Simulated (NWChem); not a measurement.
Isomers of CH$_{5}$NOSi$_{2}$, each optimised at B3LYP/6-31G* with NWChem, gas phase unless a solvent is named. Flexible species stand in one conformer each, which need not be the lowest. Pople sets run with spherical d functions. Relative energies count from the lowest isomer at each level and are electronic, without zero-point energy, on those geometries. Shieldings are non-relativistic GIAO values without spin-orbit effects.

A: N#CO[SiH2][SiH3]
B: O=C=N[SiH2][SiH3]
C: [SiH3][Si@@H]1OC=N1
D: O[Si@H]1N=C[SiH2]1

```csv
quantity,A,B,C,D
"relative energy, B3LYP/6-31G* (kcal/mol)",…,0.0,21.7,20.4
"relative energy, PBE/def2-TZVP (kcal/mol)",…,0.0,19.0,13.4
"relative energy, BLYP/def2-TZVP (kcal/mol)",…,0.0,23.6,17.6
"dipole (D), B3LYP/6-31G*",…,2.25,1.49,1.06
"13C shift against tetramethylsilane, B3LYP/6-31G* (ppm)",…,112.3,164.7,197.4
```

### Question
What belongs in the gaps?

### Answer

- relative energy, B3LYP/6-31G* (kcal/mol), A: 27.9
- relative energy, PBE/def2-TZVP (kcal/mol), A: 29.5
- relative energy, BLYP/def2-TZVP (kcal/mol), A: 27.7
- dipole (D), B3LYP/6-31G*, A: 4.61
- 13C shift against tetramethylsilane, B3LYP/6-31G* (ppm), A: 97.5
